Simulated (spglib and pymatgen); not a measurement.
An unreduced description of a crystal follows.

```xyz
20
Lattice="6.0151 -8.5404 -6.0450 6.0121 0.0000 0.0000 -6.0151 0.0000 6.0450" Properties=species:S:1:pos:R:3 pbc="T T T"
F      6.6372    -2.0484    -0.6359
F      8.0706    -4.2066    -2.1659
F      0.6623    -6.3186    -0.5017
F      2.2320    -4.1280     0.8590
F      8.2471    -8.5093    -5.1860
F      5.0675    -4.2390    -1.9966
F     -2.3566    -2.0484     2.4700
F      5.0675    -8.3982    -1.9966
F     -0.7711    -4.1605     1.0282
F      3.6440    -6.3186    -3.6076
F      5.2439    -8.4768    -5.0167
F      8.0706    -8.4307    -2.1659
K      6.6315    -6.3186    -3.6161
K      0.6681    -2.0484     2.4784
K      3.6678    -2.0484    -0.5217
K      3.6317    -6.3186    -0.6160
Mn     0.6437    -8.4537    -0.5688
Mn    -2.3638    -4.1835     2.4536
Mn     3.6512    -8.4537    -3.5913
Mn     0.6437    -4.1835    -0.5688
```

### Question
What is the symmetry of this crystal? Give space group, standard cell and sites.

### Answer
Monoclinic, point group 2/m, Pearson symbol mP20; the primitive cell holds 20 atoms. Sites, in one of the equivalent choices of origin:

Space group P2₁/m (No. 11); a = 6.0121 Å, b = 8.5404 Å, c = 6.0449 Å, α = 90.00°, β = 90.03°, γ = 90.00°

```csv
atom,site,symmetry,x,y,z
K,2e,m,0.0043,0.7500,0.5041
K,2e,m,0.5030,0.7500,0.0078
Mn,2a,-1,0.0000,0.0000,0.0000
Mn,2d,-1,0.5000,0.5000,0.5000
F,2e,m,0.0031,0.2500,0.0111
F,2e,m,0.4988,0.2500,0.4973
F,4f,1,0.2643,0.5065,0.2362
F,4f,1,0.2352,0.0027,0.7358
```

Structure: Materials Project mp-644332, relaxed with DFT. (spglib and pymatgen; tolerance 0.01 Å.)
